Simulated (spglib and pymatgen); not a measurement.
## Zr₆Al₇Cu₁₆: a form to analyse

The cell below is in an arbitrary setting: basis, origin, orientation and order of atoms are not standard.

```cif
data_Al7Cu16Zr6
_chemical_formula_sum 'Al7 Cu16 Zr6'
_space_group_name_H-M_alt 'P 1'
_space_group_IT_number 1
_cell_length_a 8.38643
_cell_length_b 8.38643
_cell_length_c 8.38643
_cell_angle_alpha 120.000
_cell_angle_beta 60.000
_cell_angle_gamma 120.000
loop_
_space_group_symop_operation_xyz
  'x, y, z'
loop_
_atom_site_label
_atom_site_type_symbol
_atom_site_fract_x
_atom_site_fract_y
_atom_site_fract_z
_atom_site_occupancy
Al1 Al 0.76854 0.12862 0.12952 1
Al2 Al 0.76854 0.62862 0.12952 1
Al3 Al 0.26854 0.62862 0.62952 1
Al4 Al 0.26854 0.12862 0.62952 1
Al5 Al 0.76854 0.12862 0.62952 1
Al6 Al 0.26854 0.12862 0.12952 1
Al7 Al 0.26854 0.62862 0.12952 1
Cu1 Cu 0.25377 0.45703 0.80111 1
Cu2 Cu 0.38802 0.00914 0.24900 1
Cu3 Cu 0.91010 0.00914 0.24900 1
Cu4 Cu 0.59695 0.80021 0.45793 1
Cu5 Cu 0.94013 0.45703 0.11475 1
Cu6 Cu 0.14906 0.24810 0.01004 1
Cu7 Cu 0.14906 0.77018 0.01004 1
Cu8 Cu 0.28331 0.80021 0.45793 1
Cu9 Cu 0.59695 0.11385 0.45793 1
Cu10 Cu 0.38802 0.00914 0.77108 1
Cu11 Cu 0.94013 0.14339 0.80111 1
Cu12 Cu 0.38802 0.48706 0.24900 1
Cu13 Cu 0.14906 0.24810 0.48796 1
Cu14 Cu 0.59695 0.80021 0.14429 1
Cu15 Cu 0.62698 0.24810 0.01004 1
Cu16 Cu 0.94013 0.45703 0.80111 1
Zr1 Zr 0.56180 0.42188 0.42278 1
Zr2 Zr 0.97528 0.83536 0.42278 1
Zr3 Zr 0.56180 0.83536 0.83626 1
Zr4 Zr 0.56180 0.42188 0.83626 1
Zr5 Zr 0.97528 0.83536 0.83626 1
Zr6 Zr 0.97528 0.42188 0.42278 1
```

Question: Reduce this cell to its standard setting and name the space group.

Answer: Cubic, point group m-3m, Pearson symbol cF116; the primitive cell holds 29 atoms. Sites, in one of the equivalent choices of origin:

Space group Fm-3m (No. 225); a = 11.8602 Å, b = 11.8602 Å, c = 11.8602 Å, α = 90.00°, β = 90.00°, γ = 90.00°

| atom | site | symmetry | x | y | z |
|---|---|---|---|---|---|
| Zr | 24e | 4m.m | 0.0000 | 0.0000 | 0.2933 |
| Al | 4a | m-3m | 0.0000 | 0.0000 | 0.0000 |
| Al | 24d | m.mm | 0.0000 | 0.2500 | 0.2500 |
| Cu | 32f | .3m | 0.1195 | 0.1195 | 0.1195 |
| Cu | 32f | .3m | 0.3284 | 0.3284 | 0.3284 |

Coordinates from mp-1193200 of the Materials Project (computed, not measured). (spglib and pymatgen; tolerance 0.01 Å.)
